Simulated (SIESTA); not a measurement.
SIESTA 5.4.2, DFT, PBE, numerical atomic orbitals DZP, PseudoDojo PBE standard norm-conserving (rewritten from UPF to PSML): Li2H6PtO6, atoms displaced (from the phase in space group 147, mp-1104879) (H6Li2O6Pt), 15 atoms. Basis and mesh were picked for this test and aren't claimed converged.

```
Item                                                        Result
--------------------------------  --------------------------------
cell                              5.50, 5.50, 4.82 Å; 90, 90, 120°
distance to the nearest atom                        0.91 to 2.04 Å
task                                                           scf
k mesh                                                       4×4×4
PAO.BasisSize                                                  DZP
PAO.EnergyShift                                            0.01 Ry
MeshCutoff                                                  300 Ry
ElectronicTemperature                                        300 K
MaxSCFIterations                                               200
SCF.DM.Tolerance                                            0.0001
PAO.Polarization.NonPerturbative                              true
Diag.ParallelOverK                                            true
SolutionMethod                                    diagon (default)
Diag.Algorithm                        Divide-and-Conquer (default)
SCF.H.Tolerance                                 0.001 eV (default)
k-points                                                        44
basis orbitals                                                 139
electrons                                                       66
real-space mesh                                           50×50×54
```

Settings of this run: SCF.Mixer.Method = Pulay, SCF.Mixer.Weight = 0.01, SCF.Mixer.History = 6, SCF.Mix = Hamiltonian, SCF.Mixer.Variant = stable, SCF.Mix.First = true; 2 ranks.

```
iteration  FreeEng (eV)     dDmax  dHmax (eV)
---------  ------------  --------  ----------
1          -6697.968061  1.113541   37.313120
2          -6705.248744  0.110009   33.987238
3          -6725.902123  0.142781   20.745125
4          -6737.606329  0.431229    6.091111
5          -6728.285154  0.225295   18.617727
6          -6729.882851  0.031497   17.137867
7          -6737.917984  0.390750    6.056592
8          -6738.967209  0.100793    0.384580
9          -6738.950607  0.014646    0.827571
10         -6738.975855  0.023166    0.374628
11         -6738.979415  0.005355    0.082048
12         -6738.980545  0.005061    0.211203
13         -6738.979623  0.006843    0.194248
14         -6738.981624  0.003596    0.019252
15         -6738.981631  0.000188    0.015382
16         -6738.981635  0.000175    0.009374
17         -6738.981635  0.000022    0.008205
18         -6738.981646  0.000306    0.004169
19         -6738.981646  0.000019    0.004238
20         -6738.981647  0.000087    0.004497
21         -6738.981648  0.000024    0.004331
22         -6738.981651  0.000236    0.001241
23         -6738.981651  0.000002    0.001210
24         -6738.981651  0.000030    0.000433
```

It converged after 24 SCF iterations.

Question: Which change of one setting makes this cycle converge in far fewer steps?

Answer: This is not unique; one that fits is SCF.Mixer.Weight = 0.25 (10 SCF iterations) or SCF.Mixer.Weight = 0.35 (10 SCF iterations) or SCF.Mixer.Weight = 0.5 (10 SCF iterations) or SCF.Mixer.Weight = 0.8 (11 SCF iterations), all else kept. The first change moves the result by: energy equal as printed, forces (largest component) 0.100 meV/Å, pressure equal as printed. Counts are of single runs.
